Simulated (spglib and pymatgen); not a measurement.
**TbMnSi in Pnma**

Space group Pnma (No. 62); a = 7.0349 Å, b = 4.1163 Å, c = 7.5803 Å, α = 90.00°, β = 90.00°, γ = 90.00°

```csv
atom,site,symmetry,x,y,z
Tb,4c,.m.,0.0072,0.2500,0.6856
Mn,4c,.m.,0.1367,0.2500,0.0585
Si,4c,.m.,0.2899,0.2500,0.3900
```

List all atoms of the conventional cell.

12 atoms, in fractional coordinates:

```csv
atom,x,y,z
Tb,0.0072,0.2500,0.6856
Tb,0.4928,0.7500,0.1856
Tb,0.5072,0.2500,0.8144
Tb,0.9928,0.7500,0.3144
Mn,0.1367,0.2500,0.0585
Mn,0.3633,0.7500,0.5585
Mn,0.6367,0.2500,0.4415
Mn,0.8633,0.7500,0.9415
Si,0.2101,0.7500,0.8900
Si,0.2899,0.2500,0.3900
Si,0.7101,0.7500,0.6100
Si,0.7899,0.2500,0.1100
```

Structure: Materials Project mp-20597, relaxed with DFT. By spglib and pymatgen, symprec 0.01 Å.
